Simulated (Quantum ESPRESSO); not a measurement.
**Convergence test for a (110) slab of CsBr (cut from a parent of space group no. 221; 4 atoms in the cell)**

```yaml
crystal:
  lattice:
    - [6.15405, 0.00000, 0.00000]
    - [0.00000, 4.35157, 0.00000]
    - [0.00000, 0.00000, 17.05870]
  atoms:
    - { symbol: Cs, position: [0.92857, 0.00000, 0.41035] }
    - { symbol: Cs, position: [0.42857, 0.00000, 0.58965] }
    - { symbol: Br, position: [0.42857, 0.50000, 0.41035] }
    - { symbol: Br, position: [0.92857, 0.50000, 0.58965] }
```

Level of theory: LDA (PW92), PseudoDojo standard norm-conserving (LDA) pseudopotentials (plane waves; Quantum ESPRESSO).

The starting cell comes from a database of computed structures (which also holds hypothetical and non-ambient phases and stackings), without a prior relaxation at this level. The slab is cut from that crystal, and its faces are unrelaxed. Its lattice was rescaled in the plane by a random factor within 2.5 % of one. Spin polarisation is off, though cut faces can carry moments; a gap of a slab can lie between surface states.

Held fixed: ecutwfc = 50 Ry; occupations = smearing; smearing = methfessel-paxton; degauss = 0.019992 Ry; mixing_mode = local-TF; potentials = {Cs: Cs.upf, Br: Br.upf}; K_POINTS = automatic 3 4 1 0 0 0; conv_thr = 1e-10 Ry; mixing_beta = 0.3.

ΔF is the free energy per atom less that of the last row (28.0).

| vacuum between outermost atoms (Å) | ΔF (meV/atom) | largest force (eV/Å) | gap on the mesh (eV) | plane waves | iterations | rough core time (s) |
|---|---|---|---|---|---|---|
| 3.0 | -231.7 | 0.022 | 4.023 | 6558 | 11 | 10 |
| 4.0 | -92.8 | 0.050 | 3.463 | 7652 | 18 | 20 |
| 5.0 | -26.9 | 0.196 | 3.279 | 8722 | 14 | 20 |
| 6.0 | -7.6 | 0.251 | 3.322 | 9810 | 15 | 20 |
| 8.0 | -0.82 | 0.272 | 3.514 | 11938 | 15 | 30 |
| 10.0 | -0.11 | 0.274 | 3.610 | 14144 | 15 | 40 |
| 12.0 | -0.02 | 0.274 | 3.642 | 16288 | 17 | 60 |
| 14.0 | -0.01 | 0.274 | 3.650 | 18454 | 16 | 60 |
| 15.0 | 0.00 | 0.274 | 3.652 | 19522 | 17 | 70 |
| 18.0 | 0.00 | 0.274 | 3.653 | 22776 | 19 | 80 |
| 22.0 | 0.00 | 0.274 | 3.653 | 27100 | 21 | 100 |
| 28.0 | 0.00 | 0.274 | 3.654 | 33592 | 23 | 200 |

Gap on the mesh within 0.05 eV of the last row: from vacuum between outermost atoms (Å) = 10.0 on; the one before it is off by 0.14 eV. The value it settles on is 3.65 eV at this level of theory and with the other settings as held.

Largest force within 0.005 eV/Å of the last row: from vacuum between outermost atoms (Å) = 8.0 on; the one before it is off by 0.023 eV/Å. The value it settles on is 0.274 eV/Å at this level of theory and with the other settings as held.

The gap is read on the k-point mesh of the run and can differ from the gap over the whole zone at this level.
